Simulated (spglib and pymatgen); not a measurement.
# C: a form to analyse

```
C
1.0
    1.23337    -2.13854     0.00000
    1.23337     2.13854     0.00000
    0.00000     0.00000     8.14990
C
4
Direct
  0.58326   0.41674   0.23412
  0.41674   0.58326   0.76588
  0.91674   0.08326   0.23412
  0.08326   0.91674   0.76588
```

Problem. Compute the reciprocal basis b1, b2, b3 (a_i·b_j = 2π δ_ij).

Solution. rows in 1/Å:
```
 2.5472  -1.4690   0.0000
 2.5472   1.4690   0.0000
 0.0000   0.0000   0.7710
```

Zone volume 5.770 Å⁻³.

Problem. How many irreducible k-points remain of a Γ-centred 15×15×4 mesh, with time reversal?

Solution. 192 of 900.

Structure: Materials Project mp-568363, relaxed with DFT. Analysis: spglib and pymatgen, 0.01 Å.
